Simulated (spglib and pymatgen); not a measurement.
Space group I4/m (No. 87); a = b = 6.873 Å, c = 4.275 Å, α = β = γ = 90.00°

```csv
atom,site,symmetry,x,y,z
Ta,8h,m..,0.3946,0.2172,0.0000
N,2b,4/m..,0.0000,0.0000,0.5000
N,8h,m..,0.0915,0.3090,0.0000
```

All N atoms are moved by 0.15 Å along [100], the rest is kept.

Q: Give the symmetry of the changed crystal and its independent sites.

A: Monoclinic, point group m (order 2, from 8), Pearson symbol mS18. Sites in one of the equivalent settings:

Space group Cm (No. 8); a = 9.719 Å, b = 4.275 Å, c = 6.873 Å, α = 90.00°, β = 135.00°, γ = 90.00°

```
atom  site  symmetry       x       y       z
----  ----  --------  ------  ------  ------
Ta      2a         m  0.2828  0.5000  0.1774
Ta      2a         m  0.2172  0.0000  0.8226
Ta      2a         m  0.1054  0.5000  0.3882
Ta      2a         m  0.3946  0.0000  0.6118
N       2a         m  0.0000  0.5000  0.9782
N       2a         m  0.4085  0.5000  0.5776
N       2a         m  0.0915  0.0000  0.3787
N       2a         m  0.3090  0.0000  0.1957
N       2a         m  0.1910  0.5000  0.7607
```

Coordinates from mp-8046 of the Materials Project (computed, not measured). Worked out with spglib and pymatgen to 0.01 Å.
